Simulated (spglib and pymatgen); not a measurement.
Film: SmGeRu, P4/nmm, origin choice 1 (No. 129), a = b = 4.3018 Å, c = 6.6932 Å, α = β = γ = 90.00°.

Substrate: InP, F-43m (No. 216), a = b = c = 5.9039 Å, α = β = γ = 90.00°; face (001).

Problem. Find a small coincidence cell for low-index faces of SmGeRu on InP (001), and its misfit.

Solution. One answer among several that fit: lattice matching after Zur and McGill, cells up to 250 Å², about 3 % in length and 1 % in angle, strain as put on the film; geometry alone, chemistry at the interface ignored.

```tsv
film face	film meshes	substrate meshes	area (Å²)	side 1 (Å)	side 2 (Å)	angle (°)	strain 1 (%)	strain 2 (%)
(001)	1	1	17.4	4.17	4.17	90.0	-3.0	-3.0
(100)	5	8	139.4	4.17	33.40	90.0	-3.0	-0.2
(110)	6	14	244.0	5.90	41.33	90.0	-3.0	+2.9
(101)	7	13	226.6	4.17	54.27	90.0	-3.0	-2.6
```

InP: The structure is the DFT-relaxed one (GGA, GGA+U or r2SCAN) of Materials Project entry mp-20351.

Coordinates from mp-1019109 of the Materials Project (computed, not measured). Worked out with spglib and pymatgen to 0.01 Å.
